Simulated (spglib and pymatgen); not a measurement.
```cif
data_Ba24I24Sb8
_chemical_formula_sum 'Ba24 Sb8 I24'
_space_group_name_H-M_alt 'I4132'
_space_group_IT_number 214
_space_group_name_Hall 'I 4bd 2c 3'
_cell_length_a 14.20610
_cell_length_b 14.20610
_cell_length_c 14.20610
_cell_angle_alpha 90.000
_cell_angle_beta 90.000
_cell_angle_gamma 90.000
loop_
_atom_site_label
_atom_site_type_symbol
_atom_site_symmetry_multiplicity
_atom_site_Wyckoff_symbol
_atom_site_fract_x
_atom_site_fract_y
_atom_site_fract_z
_atom_site_occupancy
Ba1 Ba 24 g 0.11858 0.36858 0.12500 1
Sb1 Sb 8 a 0.12500 0.12500 0.12500 1
I1 I 24 h 0.12434 0.37500 0.37434 1
```

### Question
Treat the ions as point charges Ba +2, Sb -3, I -1: what are the Madelung potentials and the lattice sum per formula unit?

### Answer
Ewald energy -81.87 eV per Ba3SbI3 (-7899 kJ/mol). Potentials: Ba (24g) -13.45 V, Sb (8a) 20.23 V, I (24h) 7.46 V (zero of potential: the cell average). This is the point-charge term alone, without repulsion, polarisation or covalency.

Coordinates from mp-1214632 of the Materials Project (computed, not measured). (spglib and pymatgen; tolerance 0.01 Å.)
